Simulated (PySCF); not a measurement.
Gas-phase reaction: SiBr2 + 6 F → 2 BrF + SiF4

Method: PySCF energies (xtb for GFN2) plus ideal-gas RRHO corrections (1 bar). † marks an energy on the PBE0/def2-TZVP geometry and frequencies; other levels use their own. MP2 freezes the core. Open shells (unrestricted): F (multiplicity 2, electronic degeneracy 6); the rest are closed-shell singlets. GFN2 has no spin-polarisation term. Spin-orbit splitting is ignored; it lowers the true energy and changes the entropy of F. Br: all electrons, no relativistic terms. MP2 isn't extrapolated to the basis-set limit; its ΔH°(298 K) is -2001.7 kJ in def2-SVP and -2218.8 kJ in def2-TZVPP. The harmonic model lacks anharmonicity and excited electronic states, which grow with temperature; levels with a mode under 35 cm⁻¹ are left out.

ΔH° and ΔS° at 298 K: GFN2-xTB -2014 kJ, -512 J/K; MP2/def2-SVP† -2002 kJ, -527 J/K; PBE/def2-SVP -2142 kJ, -524 J/K.

With the heat capacities included, give log10 K (1 bar) at 500, 1000, 1600, 2000, 2500 K from GFN2-xTB, MP2/def2-SVP†, PBE/def2-SVP.


| T (K) | GFN2-xTB | MP2/def2-SVP† | PBE/def2-SVP |
|---|---|---|---|
| 500 | 183.5 | 181.4 | 196.2 |
| 1000 | 77.9 | 76.4 | 83.9 |
| 1600 | 38.3 | 36.9 | 41.7 |
| 2000 | 25.0 | 23.7 | 27.7 |
| 2500 | 14.4 | 13.2 | 16.4 |
